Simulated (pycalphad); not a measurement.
Source of the numbers: pycalphad with the COST 507 light-alloy database (1999); pressure 1 atm. No gas phase is included, though pure Zn would boil below 1177 °C. The database dates from 1999; later assessments differ in places, in temperatures and in the compounds included. Diffusion is slow at the low end, where real alloys seldom reach equilibrium.

## Zn-91.1Al (at.%): equilibrium cooling sequence

```
T (°C)  phases above    phases below
------  ------------  --------------
627.3         liquid    fcc + liquid
584.8   fcc + liquid             fcc
238.9            fcc  fcc + hcp (Zn)
```

Changes were sought between steps of 25 K, so a narrower field can be missed.
